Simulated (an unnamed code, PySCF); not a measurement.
Pair of molecules: CH5NSe (SMILES C[Se]N) (first 8 atoms) with CH4 (SMILES C); geometry from B3LYP-D3(BJ)/def2-TZVP, rigid monomers moved along the line of their centres of mass till N3···H13 is 2.53 Å.
(charge 0, multiplicity 1):
```xyz
13

C     -1.5147    -0.5755    -0.8686
Se    -1.0160    -0.3729     1.0252
N      0.7173    -1.0390     1.0469
H     -1.4872    -1.6245    -1.1563
H     -2.5343    -0.2007    -0.9625
H     -0.8530     0.0149    -1.4988
H      0.7408    -2.0110     0.7644
H      1.3270    -0.4958     0.4482
C     -0.0066    -0.0713     4.3205
H     -0.2649     0.9623     4.0923
H      0.5468    -0.1084     5.2586
H     -0.9199    -0.6579     4.4146
H      0.6019    -0.4779     3.5142
```

Monomers are frozen at their geometry in the pair; levels with a basis set take the counterpoise correction.

Cores are frozen in the correlated methods. Filled d and f shells under p-block atoms count as core.

Run with the unnamed code with Gaussian orbitals; PySCF for the dispersion terms.

PBE/def2-TZVPPD gives 1.7 kJ/mol for the interaction energy.

Q: Predict the shift from PBE, with its sign, for: PBE-D3(BJ)/def2-TZVPPD, r2SCAN/def2-TZVPPD, B3LYP/def2-TZVPPD, wB97M-V/def2-TZVPPD, MP2/aug-cc-pVDZ, CCSD(T)/aug-cc-pVDZ.

A: PBE-D3(BJ)/def2-TZVPPD -5.2; r2SCAN/def2-TZVPPD -2.1; B3LYP/def2-TZVPPD 3.9; wB97M-V/def2-TZVPPD -4.4; MP2/aug-cc-pVDZ -2.8; CCSD(T)/aug-cc-pVDZ -2.3 kJ/mol. 1 of 6 lie above PBE; the widest gap is to PBE-D3(BJ)/def2-TZVPPD.
